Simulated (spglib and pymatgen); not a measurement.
**TmAu3 in Pmmn**

Space group Pmmn, origin choice 1 (No. 59); a = 4.958 Å, b = 6.078 Å, c = 5.097 Å, α = 90.00°, β = 90.00°, γ = 90.00°

| atom | site | symmetry | x | y | z |
|---|---|---|---|---|---|
| Tm | 2a | mm2 | 0.0000 | 0.0000 | 0.3457 |
| Au | 2b | mm2 | 0.0000 | 0.5000 | 0.3356 |
| Au | 4e | m.. | 0.5000 | 0.2449 | 0.1612 |

Task: Do the factor-group analysis of the Γ-point phonons.

Result: Point group mmm, 8 atoms in the primitive cell, 24 modes. Γ = 4Ag + B1g + 3B2g + 4B3g + Au + 4B1u + 4B2u + 3B3u. Acoustic: B1u + B2u + B3u. IR active: 3B1u + 3B2u + 2B3u. Raman active: 4Ag + B1g + 3B2g + 4B3g. Silent: Au. (Labels as in phonopy's character tables, standard setting.)

The structure is the DFT-relaxed one (GGA, GGA+U or r2SCAN) of Materials Project entry mp-568247. (spglib and pymatgen; tolerance 0.01 Å.)
